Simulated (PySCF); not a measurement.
Gas-phase reaction: 2 SiBr2 + SiF4 = SiBr4 + 2 SiF2

Computed with PySCF (xtb for GFN2) and rigid-rotor harmonic-oscillator thermochemistry at 1 bar. Table values come from the NASA 1993 polynomials. After a fit of one offset per element over all species, the range-separated, M06-2X, PBE0/def2-QZVP and CCSD(T)/def2-TZVPP enthalpies, where run, lie to one side of the table for SiF2 (-43 kJ/mol): a fault of the table's entry, another state or a shared error of the levels is possible; this was not checked at source. † marks an energy on the PBE0/def2-TZVP geometry and frequencies; other levels use their own. MP2 and CCSD(T) freeze the core. 6-31G* has spherical d functions here. All species are closed-shell singlets. Br: all electrons, no relativistic terms. For this reaction the table lies outside the span of B3LYP, M06-2X, MP2, PBE0, r2SCAN, ωB97M-V, ωB97X-V in their largest bases here; which side is off was not settled. MP2 isn't extrapolated to the basis-set limit; its ΔH°(298 K) is 30.7 kJ in def2-SVP and 27.3 kJ in def2-TZVPP. CCSD(T) isn't extrapolated to the basis-set limit. The harmonic model lacks anharmonicity and excited electronic states, which grow with temperature; levels with a mode under 35 cm⁻¹ are left out. Soft modes under 120 cm⁻¹ make the harmonic entropy rough for SiBr4. The table's entry may be an old estimate for SiBr2, SiBr4, SiF2 (not checked at source).

log10 K (1 bar standard state):

```
T (K)  table  CCSD(T)/def2-SVP†  GFN2-xTB  HF/6-31G*  MP2/def2-TZVPP†
-----  -----  -----------------  --------  ---------  ---------------
800     -8.3               -2.6      -4.9       -4.9             -1.8
1200    -5.5               -1.7      -3.3       -3.3             -1.1
1400    -4.7               -1.4      -2.9       -2.8             -1.0
1600    -4.1               -1.2      -2.5       -2.5             -0.8
1800    -3.6               -1.1      -2.3       -2.2             -0.7
```
Ten kJ in ΔG° is worth 0.65 decades in K at 800 K and 0.29 at 1800 K.
